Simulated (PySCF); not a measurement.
Gas-phase reaction: H₂SiO + H₂ = H₃SiOH

Computed with PySCF and rigid-rotor harmonic-oscillator thermochemistry at 1 bar. † marks an energy on the PBE0/def2-TZVP geometry and frequencies; other levels use their own. All species are closed-shell singlets. H₂SiO, H₃SiOH: computed as isolated molecules; such fragments, hydroxides, amides, oligomers or adducts are transient or little studied in the gas.

PBE0/def2-SVP† gives ΔH°(298 K) = -210 kJ.

**Question.** What do r2SCAN/def2-TZVP†, LDA/def2-TZVP†, PBE0/def2-TZVP give?

**Answer.** r2SCAN/def2-TZVP†: -182 kJ; LDA/def2-TZVP†: -202 kJ; PBE0/def2-TZVP: -195 kJ. For scale, ΔH°(298 K) is -210 kJ at this level, -187 kJ at ωB97M-V/def2-TZVP†, and runs from -218 to -62 kJ over the 20 levels computed.
